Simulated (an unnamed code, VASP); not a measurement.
# Cross-check of Al2TeSe (Al2SeTe monolayer) between VASP and the unnamed code

One calculation is typed for both programs; each brings its own data sets. How far apart do they land? The structure shown is the end of the unnamed-code relaxation below.

Calculated with the unnamed code; plane waves, with VASP 6.6.1 beside it; PBE with D3(BJ).

**1. Set-up**

The cell holds 4 atoms: 1 Te, 2 Al and 1 Se. Cell: a = 3.902 Å, b = 3.902 Å, c = 40.186 Å, α = 90.0°, β = 90.0°, γ = 120.0°. Vacuum lies along c.

**2. The unnamed code: relaxation, PBE with D3(BJ)**

The unnamed code runs on its PAW soft_1 files.

This run makes the geometry at which the two programs are then compared.

Contents of input.yaml:

```yaml
crystal:
  lattice:
    - [3.9468, 0.0, 0.0]
    - [-1.9734, 3.4180290637, 0.0]
    - [0.0, 0.0, 40.1855164787]
  atoms:
    - { symbol: Te, position: [0.3333333333, 0.6666666667, 0.442945657] }
    - { symbol: Al, position: [0.0, 0.0, 0.4751227846] }
    - { symbol: Al, position: [0.0, 0.0, 0.5353434863] }
    - { symbol: Se, position: [0.3333333333, 0.6666666667, 0.557054343] }
  periodic: [true, true, false]
kpoints:
  mp_grid: { grid: [12, 12, 1] }
hamiltonian:
  xc: pbe
  dispersion: d3bj
  pseudopotentials: { kind: paw, paw: { folder: soft_1 } }
scf:
  occupations: { method: fermi_dirac, width: 0.05 }
  convergence: { dr2_threshold: 1.0e-09 }
relax:
  f_tol: 0.004
  max_steps: 90
  cell: {}
output:
  write_potential: true
  write_density: true
  volumetric_format: npy
```

On the command line:

```sh
> dft run input.yaml --threads 2 --pin off --max-ram 3072MiB --backend cpu --events-out ev --progress --plain --runs-dir out
```

Numbers of over 12 decimals in the logs are rounded to 6 here.

Output:

```text
Warning: relax.cell: scf.convergence.dr2_threshold = 1e-9 eV is looser than the 1.88025333054e-10 eV advised for a relaxation that steers and ends on the stress (1e-10 eV for each atom of the cell: 4, times the square of relax.cell.stress_2d_tol = 0.05 N/m over 14.6 Å (the atoms' height at the walk's start and 5 Å past either face), 3.428e-2 GPa, over a crystal's default 0.05). What an SCF threshold leaves in a stress goes as its square root, and in the free energy as the threshold itself, and one threshold admits the most on a small cell: [figures from the program's tests cut] Set scf.convergence.dr2_threshold to 1.88025333054e-10 eV or tighter. [rest of the remark cut]
Engine: dft, aarch64-unknown-linux-gnu
Pseudopotentials: kind: paw
Pseudopotential: Te, paw, valence charge 16, recommended cutoff 420 eV (normal), soft_1/Te.paw
Pseudopotential: Al, paw, valence charge 3, recommended cutoff 420 eV (normal), soft_1/Al.paw
Pseudopotential: Se, paw, valence charge 16, recommended cutoff 420 eV (normal), soft_1/Se.paw
Functional definition: PBE
  parameter kappa = 0.804
  parameter beta = 0.066725
  exchange = pbe_x(kappa = kappa, mu = beta*pi^2/3)
  correlation = pbe_c(beta = beta)
Crystal: 4 atoms, lattice volume = 542.114 Å³
Basis set: ecut = 420 eV, 10731 PW (Γ), exchange–correlation on 54×54×540 points (8 copies of the dense FFT grid, shifted against one another)
Bands: 23, of which v1, the nominal top of the filled ones, is band 19 counted from 1 (18 counted from 0)
Symmetry: 6 space group operations
Space group: P3m1 (ITA 156), of the structure as read, at distance tolerance 8.2e-5 Å
k-points: 19 of 144 (time reversal used)
Non-local potential: Te, projectors of the file, l = 0: 2, l = 1: 2, l = 2: 2, l = 3: 1
Non-local potential: Al, projectors of the file, l = 0: 2, l = 1: 2, l = 2: 1
Non-local potential: Se, projectors of the file, l = 0: 2, l = 1: 2, l = 2: 3, l = 3: 1
PAW form: soft (Blöchl's): semilocal exchange-correlation on the pseudo side does not see the compensation charge
PAW one-centre angular grid: Te, 590 points (default); XC on 64 Gauss nodes
PAW one-centre angular grid: Al, 110 points (default); XC on 64 Gauss nodes
PAW one-centre angular grid: Se, 590 points (default); XC on 64 Gauss nodes
Initial density: superposition of atomic densities (neutral atoms: chi_scale 0, normalization atom)
Initial wavefunctions: pseudopotential atomic-orbital guess
Functional: x = pbe(κ = 0.804, μ = 0.219515), c = pbe(β = 0.066725)
SCF iter   1: F=—  HF=-13527.263578 eV  |F-HF|=—  |Δ(HF+E_count)|=         —  Δρ=1.41e-2  dr2=1.49e0  ethr=3.10e-3  ⟨swp⟩=15.0  Hψ=3425  notcnv=0
preconditioner: auto → Resta (q_TF=auto, 1.752 Å⁻¹)  ε∞=1.6  [insulator: Δε(μ)=1.739 eV  Ē_g=8.573 eV  σ=0.050 eV  W_gap=1.00  n_scr=22 (ndim 8)  ℏωp=6.8 eV  f_vac=0.772  D(μ)=0.00/eV (n_scr^D=0)  ε∞_Penn≈1.6  vacuum switching on, ρ_ref=5.3e-3 e/Å³]
SCF iter   2: F=—  HF=-13526.965442 eV  |F-HF|=—  |Δ(HF+E_count)|=   2.98e-1  Δρ=6.77e-3  dr2=3.30e-1  ethr=3.10e-3  ⟨swp⟩=3.5  Hψ=873  notcnv=0
SCF iter   3: F=—  HF=-13526.977248 eV  |F-HF|=—  |Δ(HF+E_count)|=   1.18e-2  Δρ=3.15e-3  dr2=5.00e-1  ethr=8.68e-4  ⟨swp⟩=4.6  Hψ=934  notcnv=0
SCF iter   4: F=—  HF=-13526.915167 eV  |F-HF|=—  |Δ(HF+E_count)|=   6.21e-2  Δρ=1.25e-3  dr2=4.86e-2  ethr=8.68e-4  ⟨swp⟩=4.3  Hψ=864  notcnv=0
SCF iter   5: F=—  HF=-13526.909517 eV  |F-HF|=—  |Δ(HF+E_count)|=   5.65e-3  Δρ=5.24e-4  dr2=1.80e-3  ethr=1.28e-4  ⟨swp⟩=3.4  Hψ=744  notcnv=0
SCF iter   6: F=—  HF=-13526.909656 eV  |F-HF|=—  |Δ(HF+E_count)|=   1.40e-4  Δρ=2.17e-4  dr2=2.02e-4  ethr=4.74e-6  ⟨swp⟩=2.8  Hψ=789  notcnv=0
SCF iter   7: F=—  HF=-13526.909765 eV  |F-HF|=—  |Δ(HF+E_count)|=   1.08e-4  Δρ=4.10e-5  dr2=1.36e-5  ethr=5.31e-7  ⟨swp⟩=3.6  Hψ=842  notcnv=0
SCF iter   8: F=—  HF=-13526.909828 eV  |F-HF|=—  |Δ(HF+E_count)|=   6.29e-5  Δρ=1.16e-5  dr2=9.22e-7  ethr=3.58e-8  ⟨swp⟩=3.4  Hψ=838  notcnv=0
SCF iter   9: F=—  HF=-13526.909840 eV  |F-HF|=—  |Δ(HF+E_count)|=   1.18e-5  Δρ=3.27e-6  dr2=1.26e-7  ethr=2.43e-9  ⟨swp⟩=2.7  Hψ=684  notcnv=0
SCF iter  10: F=—  HF=-13526.909840 eV  |F-HF|=—  |Δ(HF+E_count)|=   6.51e-8  Δρ=9.78e-7  dr2=7.00e-9  ethr=3.31e-10  ⟨swp⟩=3.3  Hψ=808  notcnv=0
[...]
preconditioner: auto → Resta (q_TF=auto, 1.759 Å⁻¹)  ε∞=1.7  [insulator: Δε(μ)=1.568 eV  Ē_g=8.253 eV  σ=0.050 eV  W_gap=1.00  n_scr=22 (ndim 8)  ℏωp=6.8 eV  f_vac=0.769  D(μ)=0.00/eV (n_scr^D=0)  ε∞_Penn≈1.7  vacuum switching on, ρ_ref=4.9e-3 e/Å³]
[...]
SCF iter   3: F=—  HF=-13527.116354 eV  |F-HF|=—  |Δ(HF+E_count)|=   1.64e-9  Δρ=1.26e-6  dr2=8.00e-8  ethr=1.37e-10  ⟨swp⟩=2.9  Hψ=680  notcnv=0
SCF iter   4: F=—  HF=-13527.116354 eV  |F-HF|=—  |Δ(HF+E_count)|=   9.72e-9  Δρ=4.87e-7  dr2=7.46e-9  ethr=1.37e-10  ⟨swp⟩=2.3  Hψ=544  notcnv=0
SCF iter   5: F=-13527.116354 eV  HF=-13527.116354 eV  |F-HF|=7.40e-10  |Δ(HF+E_count)|=  4.15e-10  Δρ=2.62e-7  dr2=5.40e-10  ethr=2.63e-12  ⟨swp⟩=9.8  Hψ=3209  notcnv=0
SCF 7 converged in 5 iterations: F = -13527.116354 eV  dr2 = 5.40e-10
relax step   7: F+E_penalty+E_count = -13527.11635404 eV  Δ(F+E_penalty+E_count) = +4.778e-7 eV  max|allowed force component| = 2.540e-5 eV/Å  Δτ_max = 0.0002 Å  P = -0.000 N/m  Ω = 529.882 Å³  energy of the carried Pulay correction = +2.840e-4 eV  fix = [c, alpha, beta]  reactions: c -0.000 N/m  (5 SCF iters, accepted)
Initial wavefunctions: pseudopotential atomic-orbital guess (no wavefunctions were taken with the density)
iter 1 solved again at ethr=1.27e-6 eV; its pass at ethr=3.10e-3 eV (dr2=4.82e-4 eV) is discarded
SCF iter   1: F=—  HF=-13527.116051 eV  |F-HF|=—  |Δ(HF+E_count)|=         —  Δρ=7.89e-6  dr2=1.30e-7  ethr=1.27e-6  ⟨swp⟩=5.5  Hψ=4940  notcnv=0
eigensolver tolerance schedule: the retry pair's looser diagonalisation over-reported the residual by 3704.09 of it (diagonalisation noise at an unbounded share of the residual, at the tolerance the schedule requests for it); recorded, not acted on — ethr = c·dr2/N_el stays at c = 1.0e-1
SCF iter   2: F=—  HF=-13527.116093 eV  |F-HF|=—  |Δ(HF+E_count)|=   4.12e-5  Δρ=3.50e-6  dr2=5.61e-8  ethr=3.42e-10  ⟨swp⟩=5.8  Hψ=1522  notcnv=0
SCF iter   3: F=—  HF=-13527.116093 eV  |F-HF|=—  |Δ(HF+E_count)|=   2.83e-8  Δρ=1.98e-6  dr2=1.22e-8  ethr=1.48e-10  ⟨swp⟩=2.3  Hψ=696  notcnv=0
SCF iter   4: F=—  HF=-13527.116093 eV  |F-HF|=—  |Δ(HF+E_count)|=   1.41e-8  Δρ=9.60e-7  dr2=3.68e-9  ethr=3.20e-11  ⟨swp⟩=3.5  Hψ=815  notcnv=0
SCF iter   5: F=—  HF=-13527.116093 eV  |F-HF|=—  |Δ(HF+E_count)|=   3.41e-9  Δρ=4.57e-7  dr2=1.46e-9  ethr=9.68e-12  ⟨swp⟩=2.4  Hψ=582  notcnv=0
SCF iter   6: F=-13527.116093 eV  HF=-13527.116093 eV  |F-HF|=3.82e-11  |Δ(HF+E_count)|=  4.75e-10  Δρ=2.34e-7  dr2=2.12e-10  ethr=2.63e-12  ⟨swp⟩=15.5  Hψ=3339  notcnv=0
SCF 8 converged in 6 iterations: F = -13527.116093 eV  dr2 = 2.12e-10
relax step   8: F+E_penalty+E_count = -13527.11609271 eV  Δ(F+E_penalty+E_count) = +2.613e-4 eV  max|allowed force component| = 4.372e-5 eV/Å  Δτ_max = 0.0000 Å  P = -0.002 N/m  Ω = 529.882 Å³  fix = [c, alpha, beta]  reactions: c -0.000 N/m  stress off target by 2.08e-3 N/m on what of the cell is left free  SCF on the basis re-selected at this cell (its energy is not comparable with the rows above)  (6 SCF iters)
basis re-selected at this cell: Δ(F+E_penalty+E_count) = +2.613e-4 eV, ΔP = -0.002 N/m vs the last step (what re-selecting the basis moved, of the pressure what is left beyond the Pulay correction that the steps carried, after the strain that the cell walked since its last selection, with what the two solves' SCF thresholds leave and, on support functions, any second-order correction that the steps lacked; it is no m [...]
WARN: The input density's exchange-correlation potential varies sharply where the density is thin. Do not read a vacuum level from v_tot or v_xc, or from such a field of the output density. On a cell that repeats whose density bears no net charge and no dipole along the vacuum's axis use v_es (v_loc + v_h of the components); under efield.dipole_correction with no amplitude use v_es + v_field, which holds any external [...]
SCF converged after 6 iterations
Free energy (F): -13527.116093 eV
Harris-Foulkes:  -13527.116093 eV  (|F-HF|=3.82e-11)
Internal energy: -13527.116093 eV  (E = F + TS)
E sigma→0 (E₀):  -13527.116093 eV
Entropy (-TS):   -0.000000 eV (-0.000 meV/atom)
Fermi energy:    -4.489551 eV
--- Per-component energies (eV) ---
  E_band       = -1119.935444
  E_kinetic    = 326.696241
  E_local      = -77355.250219  (includes V_loc(G=0)·N_el)
  E_nonlocal   = -266.984915
  E_hartree    = 38509.410594
  E_xc         = -281.376428
  E_vxc        = -248.500764  (∫ρ·V_xc dr)
  E_paw        = -7742.109929  (= ΣΔE_a)
  E_vpaw       = -594.717873  (= ΣTr[D̂ρ^β])
  E_aug_tail   = -0.000296  (compensation charges beyond the density's cutoff)
  E_ewald      = 33283.406344
  E_disp       = -0.907485  (pairwise vdW)
  E_smearing   = -0.000000  (= −TS)
  E_closure    = -0.000000  (closes the sum)
  Σ components = -13527.116093   (vs F -13527.116093, Δ=0.00e0)
--- Forces (eV/Å), atoms counted from 1 ---
  atom   1  Te     0.00000000     0.00000000    -0.00002692
  atom   2  Al     0.00000000    -0.00000000     0.00002863
  atom   3  Al     0.00000000    -0.00000000    -0.00004440
  atom   4  Se     0.00000000     0.00000000     0.00003997
  max |Σ_I F_I| component: 2.72e-6 eV/Å
--- 2D stress c σ (N/m, compression-positive) ---
       -0.002081       0.000000      -0.000000
        0.000000      -0.002081       0.000000
       -0.000000       0.000000      -0.000000
  P = ½ c Tr σ = -0.0021 N/m
--- Band table (eV; the first three rows and the last of 19) ---
  k-point 0: bands = [... 15 lower, -6.8613, -5.7613, -5.2522, -5.2522, -3.3195, -1.6687, -1.1670, -1.1670]
  k-point 1: bands = [... 15 lower, -6.9449, -5.9060, -5.6283, -5.3890, -2.9243, -1.5789, -1.1473, -1.0287]
  k-point 2: bands = [... 15 lower, -7.1549, -6.9622, -5.7139, -5.6185, -2.5304, -1.9998, -0.8620, -0.7637]
  k-point 18: bands = [... 15 lower, -8.8230, -7.6292, -6.8027, -6.7538, -3.6098, -1.8862, -1.4372, -0.6138]
  the weakly bound empty levels are not read free of the cell's end (no_gap_told)
--- Relaxed structure (7 steps of the walk, 7 accepted, 1 SCFs on fresh bases) ---
  F+E_penalty+E_count = -13527.11609271 eV   max|allowed force component| = 4.372e-5 eV/Å   (the final SCF, on the basis selected at the relaxed cell)
  cell:  # Å, volume = 529.8817 Å³
    - [3.902019, 0, 0]
    - [-1.951009, 3.379247, 0]
    - [0, 0, 40.1855164787]
  atoms:
    - { symbol: Te, position: [0.333333, 0.666667, 0.438505] }
    - { symbol: Al, position: [-3.963250019176827e-18, -3.813979130358517e-17, 0.472520] }
    - { symbol: Al, position: [1.1474977638067023e-18, -3.6679577651304164e-17, 0.536097] }
    - { symbol: Se, position: [0.333333, 0.666667, 0.563344] }
```

Run time: 1.8 min. Hardware: 2 threads of Arm Neoverse V1, shared host; peak memory 0.74 GiB.

[end of part 1 of 2]

[Lines on the potential files, build, host, timing and source positions are cut from VASP's logs without a mark.]

[Logs are printed without paths, hosts, clocks, repeated set-up lines and the standing remarks that a program may print on its own settings, such as how far it seeks lower states.]

[Hosts, paths, dates, database ids (printed as entryN), source tags and the programs' standing remarks are cut or masked in the printed files.]

[VASP runs that did not converge can be left out without a line of their own.]
